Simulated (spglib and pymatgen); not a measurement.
Ba$_{5}$Si$_{3}$: tetragonal, a = 8.5428 Å, b = 8.5428 Å, c = 16.6406 Å, α = 90.00°, β = 90.00°, γ = 90.00°.

Q: Compute d for (3 -2 3) and (2 -2 3) and their interplanar angle.

A: d(3 -2 3) = 2.179 Å, d(2 -2 3) = 2.653 Å, angle between normals 11.5°; both lie in the zone [0 -3 -2].

Q: Compute d for (-1 3 2) and (2 -1 3) and their interplanar angle.

A: d(-1 3 2) = 2.569 Å, d(2 -1 3) = 3.146 Å, angle between normals 112.3°; both lie in the zone [11 7 -5].

Q: Compute d for (-2 3 3) and (-2 0 3) and their interplanar angle.

A: d(-2 3 3) = 2.179 Å, d(-2 0 3) = 3.384 Å, angle between normals 49.9°; both lie in the zone [302].

Coordinates from mp-669320 of the Materials Project (computed, not measured). Worked out with spglib and pymatgen to 0.01 Å.
